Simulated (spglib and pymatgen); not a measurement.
```yaml
crystal:
  lattice:
    - [6.15632, 0.00000, 0.00000]
    - [-3.07816, 5.33153, 0.00000]
    - [0.00000, 0.00000, 4.25916]
  atoms:
    - { symbol: Pm, position: [0.33333, 0.66667, 0.75000] }
    - { symbol: Pm, position: [0.66667, 0.33333, 0.25000] }
    - { symbol: Cu, position: [0.86698, 0.13302, 0.75000] }
    - { symbol: Cu, position: [0.13302, 0.86698, 0.25000] }
    - { symbol: Cu, position: [0.73396, 0.86698, 0.25000] }
    - { symbol: Cu, position: [0.26604, 0.13302, 0.75000] }
    - { symbol: Cu, position: [0.86698, 0.73396, 0.75000] }
    - { symbol: Cu, position: [0.13302, 0.26604, 0.25000] }
```

Find the space group, the conventional cell and the occupied Wyckoff positions.

Hexagonal, point group 6/mmm, Pearson symbol hP8; the primitive cell holds 8 atoms. Sites, in one of the equivalent choices of origin:

Space group P6₃/mmc (No. 194); a = b = 6.1563 Å, c = 4.2592 Å, α = β = 90.00°, γ = 120.00°

```csv
atom,site,symmetry,x,y,z
Pm,2d,-6m2,0.6667,0.3333,0.2500
Cu,6h,mm2,0.1330,0.2660,0.2500
```

Coordinates from mp-863677 of the Materials Project (computed, not measured). By spglib and pymatgen, symprec 0.01 Å.
